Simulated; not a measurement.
**Moving the knobs of a GW run on KBaBr2F (perovskite-derived) (P4/mmm)**

A base run on KBaBr2F (perovskite-derived) (P4/mmm), then changed inputs.

Calculated with an electronic-structure code; G0W0 on PBE, plane waves, PAW.

**1. Starting point**

Symmetry: P4/mmm, No. 123, tetragonal system. Conventional cell: a = 6.412 Å, b = 6.412 Å, c = 4.902 Å, α = 90.00°, β = 90.00°, γ = 90.00°. Nearest to K lie 8 Br at 4.04 Å. Nearest to Ba lie 2 F at 2.45 Å and 4 Br at 3.21 Å. Nearest to Br lie 2 Ba at 3.21 Å and 4 K at 4.04 Å. Nearest to F lie 2 Ba at 2.45 Å. It derives from KBaF3. Farther neighbours and most contacts between anions are not listed.

The structure was relaxed with PBE. The runs that relaxed it are not among those shown. Spin-orbit coupling is left out unless a step names it. The default PAW set here is soft_2. Its files were made with PBE.

**2. The base run: 2×2×4 mesh, 601 empty bands, screening to 120 eV**

Now the one-shot GW correction: screening in the RPA, then the self-energy of the levels asked for.

File input.yaml:

```yaml
crystal:
  lattice:
    - [6.4119189133, 0.0, 0.0]
    - [0.0, 6.4119189133, 0.0]
    - [0.0, 0.0, 4.9018943281]
  atoms:
    - { symbol: K, position: [0.0, 0.0, 0.0] }
    - { symbol: Ba, position: [0.5, 0.5, 0.5] }
    - { symbol: Br, position: [0.0, 0.5, 0.5] }
    - { symbol: F, position: [0.5, 0.5, 0.0] }
    - { symbol: Br, position: [0.5, 0.0, 0.5] }
kpoints:
  mp_grid: { grid: [2, 2, 4] }
hamiltonian:
  xc: pbe
scf:
  occupations: { method: fixed }
gw:
  n_empty_bands: 601
  ecut_chi: 120.0
  qp_bands: [v2, c2]
  qp_kpoints: band_edges
  screening: { model: contour_deformation }
```

Command:

```console
$ dft run input.yaml --threads 4 --pin off --max-ram 17510MiB --backend cpu --events-out ev --progress --plain --runs-dir out
```

Numbers of over 12 decimals in the logs are rounded to 6 here.

Output:

```text
Engine: dft, aarch64-unknown-linux-gnu
Pseudopotentials: kind: paw
Pseudopotential: K, paw, valence charge 9, recommended cutoff 420 eV (normal), K.paw
Pseudopotential: Ba, paw, valence charge 10, recommended cutoff 420 eV (normal), Ba.paw
Pseudopotential: Br, paw, valence charge 7, recommended cutoff 420 eV (normal), Br.paw
Pseudopotential: F, paw, valence charge 7, recommended cutoff 420 eV (normal), F.paw
Functional definition: PBE
  parameter kappa = 0.804
  parameter beta = 0.066725
  exchange = pbe_x(kappa = kappa, mu = beta*pi^2/3)
  correlation = pbe_c(beta = beta)
Crystal: 5 atoms, lattice volume = 201.530 Å³
Basis set: ecut = 420 eV, 3957 PW (Γ)
Bands: 25, of which v1, the nominal top of the filled ones, is band 20 counted from 1 (19 counted from 0)
Symmetry: 16 space group operations
Space group: P4/mmm (ITA 123), of the structure as read, at distance tolerance 5.9e-5 Å
k-points: 9 of 16
Non-local potential: K, projectors of the file, l = 0: 3, l = 1: 2, l = 2: 2
Non-local potential: Ba, projectors of the file, l = 0: 3, l = 1: 2, l = 2: 2, l = 3: 2
Non-local potential: Br, projectors of the file, l = 0: 2, l = 1: 2, l = 2: 2
Non-local potential: F, projectors of the file, l = 0: 2, l = 1: 2, l = 2: 1
PAW form: soft (Blöchl's): semilocal exchange-correlation on the pseudo side does not see the compensation charge
PAW one-centre angular grid: K, 110 points (default); XC on 64 Gauss nodes
PAW one-centre angular grid: Ba, 194 points (default); XC on 64 Gauss nodes
PAW one-centre angular grid: Br, 110 points (default); XC on 64 Gauss nodes
PAW one-centre angular grid: F, 110 points (default); XC on 64 Gauss nodes
Initial density: superposition of atomic densities (neutral atoms: chi_scale 0, normalization atom), corrected by the library's trained network
Initial wavefunctions: pseudopotential atomic-orbital guess
Functional: x = pbe(κ = 0.804, μ = 0.219515), c = pbe(β = 0.066725)
SCF iter   1: F=—  HF=-13871.187118 eV  |F-HF|=—  |Δ(HF+E_count)|=         —  Δρ=1.23e-3  dr2=5.39e-3  ethr=1.77e-3  ⟨swp⟩=5.6  Hψ=1042  notcnv=0  defer=23
preconditioner: auto → Resta (q_TF=auto, 2.084 Å⁻¹)  ε∞=2.6  [insulator: Δε(μ)=3.830 eV  Ē_g=12.098 eV  n_scr=30 (ndim 8)  ℏωp=15.3 eV  f_vac=0.167  ε∞_Penn≈2.6]
SCF iter   2: F=—  HF=-13871.186203 eV  |F-HF|=—  |Δ(HF+E_count)|=   9.15e-4  Δρ=8.55e-4  dr2=1.58e-3  ethr=1.35e-5  ⟨swp⟩=3.2  Hψ=504  notcnv=0  defer=26
SCF iter   3: F=—  HF=-13871.185930 eV  |F-HF|=—  |Δ(HF+E_count)|=   2.74e-4  Δρ=2.92e-4  dr2=5.89e-4  ethr=3.94e-6  ⟨swp⟩=2.7  Hψ=404  notcnv=0  defer=25
SCF iter   4: F=—  HF=-13871.185750 eV  |F-HF|=—  |Δ(HF+E_count)|=   1.79e-4  Δρ=7.85e-5  dr2=1.92e-5  ethr=1.47e-6  ⟨swp⟩=3.0  Hψ=329  notcnv=0  defer=26
SCF iter   5: F=—  HF=-13871.185753 eV  |F-HF|=—  |Δ(HF+E_count)|=   2.67e-6  Δρ=2.36e-5  dr2=1.62e-6  ethr=4.79e-8  ⟨swp⟩=2.7  Hψ=380  notcnv=0  defer=25
SCF iter   6: F=-13871.185754 eV  HF=-13871.185754 eV  |F-HF|=6.34e-8  |Δ(HF+E_count)|=   8.63e-7  Δρ=5.15e-6  dr2=8.24e-8  ethr=2.50e-10  ⟨swp⟩=10.7  Hψ=1415  notcnv=0
SCF 1 converged in 6 iterations: F = -13871.185754 eV  dr2 = 8.24e-8
[...]
NSCF: frozen V_eff on 9 k-points
G₀W₀ screening: q 1/9
[... further progress lines ...]
SCF converged after 6 iterations
Free energy (F): -13871.185754 eV
Harris-Foulkes:  -13871.185754 eV  (|F-HF|=6.34e-8)
Internal energy: -13871.185754 eV  (E = F + TS)
E sigma→0 (E₀):  -13871.185754 eV
Fermi energy:    0.598179 eV
--- Per-component energies (eV) ---
  E_band       = -319.504470
  E_kinetic    = 896.715675
  E_local      = -2497.876390  (includes V_loc(G=0)·N_el)
  E_nonlocal   = 283.137447
  E_hartree    = 881.975456
  E_xc         = -913.872257
  E_vxc        = -612.002289  (∫ρ·V_xc dr)
  E_paw        = -10701.072872  (= ΣΔE_a)
  E_vpaw       = -153.435334  (= ΣTr[D̂ρ^β])
  E_aug_tail   = 0.002055  (compensation charges beyond the density's cutoff)
  E_ewald      = -1820.194868
  E_smearing   = -0.000000  (= −TS)
  E_closure    = 0.000000  (closes the sum)
  Σ components = -13871.185754   (vs F -13871.185754, Δ=0.00e0)
--- Band table (eV; the first three rows and the last of 9) ---
  k-point 0: bands = [... 16 lower, 0.4765, 0.5109, 0.5109, 0.5933, 4.4204, 5.9093, 6.7846, 7.2143, ... 1 higher]
  k-point 1: bands = [... 16 lower, 0.1929, 0.3886, 0.5235, 0.5235, 5.0897, 6.0854, 7.1025, 7.1025, ... 1 higher]
  k-point 2: bands = [... 16 lower, 0.0878, 0.2033, 0.5364, 0.5364, 6.1658, 6.3093, 6.9942, 6.9942, ... 1 higher]
  k-point 8: bands = [... 16 lower, -0.2902, 0.2544, 0.2544, 0.5982, 6.1344, 7.1369, 7.3251, 7.3251, ... 1 higher]
--- G₀W₀: contour deformation, 6 samples at zero and on the imaginary axis and 1 off it, 16 q-points, 601 empty bands' worth ---
  eigenvalues of the whole cell's RPA ε∞ on this k-mesh (on a slab, of 1 + 4πα/V) = 2.1346, 2.4897, 2.4897; static W/v taken at q = 0 is 0.409671
  bands read: the sum over 621 bands ends inside a degenerate multiplet in 1 slot, whose members it reads at an even weight; the widest, k=0: bands 621 to 622 (counted from 1) at 1/2 each
  gw.qp_kpoints: band_edges: 9 of 9 stored k-points solved, in 1 pass; an edge of the gap read off the rows below is read off those points alone
    ik  band        ε_KS         Σx   Σc(E_QP)       V_xc       Z   E_QP_lin       E_QP  E_QP is
     0    19      0.5109   -19.7395     2.0696   -15.8555  0.7945    -1.3582    -1.3035  root
     0    20      0.5933   -19.1035     2.1089   -15.1445  0.7902    -1.3181    -1.2568  root
     0    21      4.4204    -3.1279    -2.7277    -6.4573  0.8612     5.0256     5.0221  root
     0    22      5.9093    -4.3544    -3.2101    -8.4954  0.8450     6.8498     6.8403  root
     1    19      0.5235   -19.7524     2.0601   -15.8798  0.7947    -1.3433    -1.2890  root
     1    20      0.5235   -19.7524     2.0601   -15.8798  0.7947    -1.3433    -1.2890  root
     1    21      5.0897    -3.6127    -2.7894    -7.0523  0.8559     5.7444     5.7399  root
     1    22      6.0854    -4.5343    -3.2741    -8.7620  0.8429     7.0491     7.0390  root
[...]
8    19      0.2544   -20.3802     2.7250   -15.7816  0.7819    -1.6871    -1.6192  root
     8    20      0.5982   -19.1506     2.0296   -15.3146  0.7910    -1.2646    -1.2082  root
     8    21      6.1344    -2.5479    -2.8265    -6.0912  0.8587     6.8570     6.8512  root
     8    22      7.1369    -3.1883    -2.9518    -7.0674  0.8552     8.0743     8.0643  root
```

It took 3.5 min on 4 threads of Arm Neoverse V1, shared host; peak memory 3 GiB; 14 min of CPU time.

This step gave:

| Property | Result |
| --- | --- |
| bands summed | 621 |
| RPA ε∞ on this mesh (eigenvalues) | 2.135, 2.490, 2.490 |
| plane waves in the screening matrix | 613 |
| q-points in the mesh | 16 |
| G0W0 gap on the mesh | 6.230 eV |
| k of the valence top | -0.5, -0.5, -0.5 |
| k of the conduction bottom | 0, 0, 0 |
| starting gap on the mesh | 3.822 eV |
| Z at the valence top | 0.7910 |
| Z at the conduction bottom | 0.8612 |
| least direct G0W0 gap on the computed points | 6.279 eV |

The gap on the mesh goes from 3.82 eV to 6.23 eV, a correction of +2.41 eV. Between the two edge states, bare exchange in place of the xc potential would open the gap by 7.17 eV, and correlation takes back 4.76 eV.

**3. Variant: accuracy level**

input.yaml, the sections that differ from step 2:

```yaml
kpoints:
  mp_grid: { grid: [2, 2, 2] }
gw:
  n_empty_bands: 457
  ecut_chi: 100
  qp_bands: [v2, c2]
  qp_kpoints: band_edges
  screening: { model: contour_deformation }
accuracy: low
# crystal, hamiltonian, scf: as in step 2
```

Output:

```text
settings of this run that can trade accuracy for cost: accuracy: low. Do not mix this run's numbers with those of runs without the same settings; the input reference describes each key
[...]
Crystal: 5 atoms, lattice volume = 201.530 Å³
Basis set: ecut = 420 eV, 3957 PW (Γ)
Bands: 25, of which v1, the nominal top of the filled ones, is band 20 counted from 1 (19 counted from 0)
Symmetry: 16 space group operations
[...]
k-points: 6 of 8
[...]
SCF iter   1: F=—  HF=-13871.126184 eV  |F-HF|=—  |Δ(HF+E_count)|=         —  Δρ=1.71e-3  dr2=8.25e-3  ethr=1.77e-3  ⟨swp⟩=5.5  Hψ=709  notcnv=0  defer=15
[...]
SCF iter   6: F=-13871.123929 eV  HF=-13871.123929 eV  |F-HF|=5.84e-8  |Δ(HF+E_count)|=   1.20e-6  Δρ=4.37e-6  dr2=5.47e-8  ethr=2.50e-10  ⟨swp⟩=10.5  Hψ=970  notcnv=0
SCF 1 converged in 6 iterations: F = -13871.123929 eV  dr2 = 5.47e-8
[...]
NSCF: frozen V_eff on 6 k-points
G₀W₀ screening: q 1/6
[... further progress lines ...]
SCF converged after 6 iterations
Free energy (F): -13871.123929 eV
[...]
Internal energy: -13871.123929 eV  (E = F + TS)
E sigma→0 (E₀):  -13871.123929 eV
Fermi energy:    0.609896 eV
[...]
--- Band table (eV; the first three rows and the last of 6) ---
  k-point 0: bands = [... 16 lower, 0.4890, 0.5226, 0.5226, 0.6058, 4.4232, 5.9119, 6.7880, 7.2160, ... 1 higher]
  k-point 1: bands = [... 16 lower, 0.0984, 0.2156, 0.5480, 0.5480, 6.1680, 6.3125, 6.9998, 6.9998, ... 1 higher]
  k-point 2: bands = [... 16 lower, 0.1405, 0.4247, 0.4738, 0.5322, 5.5834, 6.3428, 6.9336, 7.3983, ... 1 higher]
  k-point 5: bands = [... 16 lower, -0.2794, 0.2692, 0.2692, 0.6099, 6.1354, 7.1387, 7.3254, 7.3254, ... 1 higher]
[...]
0    19      0.5226   -19.7403     2.1808   -15.8540  0.7948    -1.2307    -1.1830  root
     0    20      0.6058   -19.2059     2.2761   -15.1425  0.7902    -1.2388    -1.1814  root
     0    21      4.4232    -3.0879    -2.7645    -6.4545  0.8582     5.0291     5.0253  root
     0    22      5.9119    -4.3647    -3.1948    -8.4944  0.8432     6.8567     6.8468  root
     1    19      0.5480   -19.7789     2.1712   -15.9052  0.7951    -1.2018    -1.1545  root
     1    20      0.5480   -19.7789     2.1712   -15.9052  0.7951    -1.2018    -1.1545  root
     1    21      6.1680    -3.5507    -2.9187    -7.1410  0.8494     6.8449     6.8396  root
     1    22      6.3125    -4.8548    -3.3525    -9.1981  0.8378     7.3148     7.3033  root
[...]
5    19      0.2692   -20.4285     2.8085   -15.8100  0.7833    -1.6030    -1.5409  root
     5    20      0.6099   -19.1631     2.1480   -15.3120  0.7911    -1.1429    -1.0931  root
     5    21      6.1354    -2.5141    -2.8606    -6.0870  0.8564     6.8537     6.8477  root
     5    22      7.1387    -3.1731    -2.9580    -7.0675  0.8534     8.0857     8.0750  root
[...]
```

It took 55 s on 4 threads; peak memory 2.1 GiB.

The G0W0 gap on the mesh is 6.118 eV.

Against the base:

```csv
setting,base,variant
mesh,2×2×4,2×2×2
empty bands,601,457
screening cutoff (eV),120.0,100
accuracy,-,low
```

```csv
quantity,variant,base
starting gap on the mesh,3.813,3.822
G0W0 gap on the mesh,6.118,6.230
least direct G0W0 gap on the computed points,6.207,6.279
Z at the valence top,0.791,0.791
Z at the conduction bottom,0.858,0.861
```

**4. Results**

| Property | Result |
| --- | --- |
| base | 6.23 eV, 3.5 min |
| accuracy level | 6.12 eV, 55 s |

**Reading.** Accuracy level: the gap moves by −0.11 eV and the time by a factor of 0.26. The variant differs from the base in mesh, empty bands, screening cutoff and accuracy together, so the change can't be laid to one of them. All runs here use a coarse mesh and modest cutoffs; they test settings and are not final values. The 2×2×4 mesh is coarse for this cell (its supercell is 13 Å along the shortest edge). The RPA ε∞ on it, from the PBE start, is 2.13 and 2.49; such meshes misread the long-range screening, most where the gap is narrow. The many-body steps are scalar-relativistic: spin-orbit coupling is not in them.

[Paths, hosts, dates, memory and timing lines, banners, echoed tables and standing remarks are left out of the program output.]

[Logs are printed without paths, hosts, clocks, repeated set-up lines and the standing remarks that a program may print on its own settings, such as how far it seeks lower states.]

[Runs of the session that timed out or met a known fault of the program may be left out.]

[Cells called generated may have been cut or substituted from an entry of the Crystallography Open Database or the Materials Project.]

[Hosts, paths, dates, database ids (printed as entryN), source tags and the programs' standing remarks are cut or masked in the printed files.]
